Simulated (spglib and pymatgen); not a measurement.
Space group Pm-3n (No. 223); a = 5.302 Å, b = 5.302 Å, c = 5.302 Å, α = 90.00°, β = 90.00°, γ = 90.00°

```tsv
atom	site	symmetry	x	y	z
Nb	6c	-4m.2	0.0000	0.5000	0.2500
Sb	2a	m-3.	0.0000	0.0000	0.0000
```

Question: Expand the sites to the full conventional cell.

Answer: 8 atoms, in fractional coordinates:

```
atom       x       y       z
----  ------  ------  ------
Nb    0.0000  0.5000  0.2500
Nb    0.0000  0.5000  0.7500
Nb    0.2500  0.0000  0.5000
Nb    0.5000  0.2500  0.0000
Nb    0.5000  0.7500  0.0000
Nb    0.7500  0.0000  0.5000
Sb    0.0000  0.0000  0.0000
Sb    0.5000  0.5000  0.5000
```

Coordinates from mp-2053 of the Materials Project (computed, not measured). (spglib and pymatgen; tolerance 0.01 Å.)
